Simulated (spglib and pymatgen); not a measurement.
Simulated powder pattern, Fe Kα, λ = 1.93735 Å (kinematic, ideal powder, no thermal factors, no anomalous dispersion; the 14 strongest lines at most, above 1 %, up to 2θ = 90°):

```
2θ (°)  I/Imax (%)
------  ----------
27.63          7.4
39.48          6.3
48.87          100
57.06           48
64.55          3.6
71.60          2.8
84.98           33
```

Problem. Which structure gives this pattern?
A. GePt, Pnma (No. 62), a = 5.7560 Å, b = 3.7300 Å, c = 6.1116 Å, α = β = γ = 90.00°
B. K2Pt, Fm-3m (No. 225), a = b = c = 7.5629 Å, α = β = γ = 90.00°
C. Ag3Pt, Pm-3m (No. 221), a = b = c = 4.0561 Å, α = β = γ = 90.00°
D. AgCl, Fm-3m (No. 225), a = b = c = 5.5453 Å, α = β = γ = 90.00°

Solution. C, Ag3Pt, Pm-3m (No. 221), a = b = c = 4.0561 Å, α = β = γ = 90.00°

Other candidates: GePt, DFT-relaxed, Materials Project mp-542640; K2Pt, DFT-relaxed, Materials Project mp-1062676; AgCl, DFT-relaxed, Materials Project mp-22922.

Coordinates from mp-12065 of the Materials Project (computed, not measured). Worked out with spglib and pymatgen to 0.01 Å.
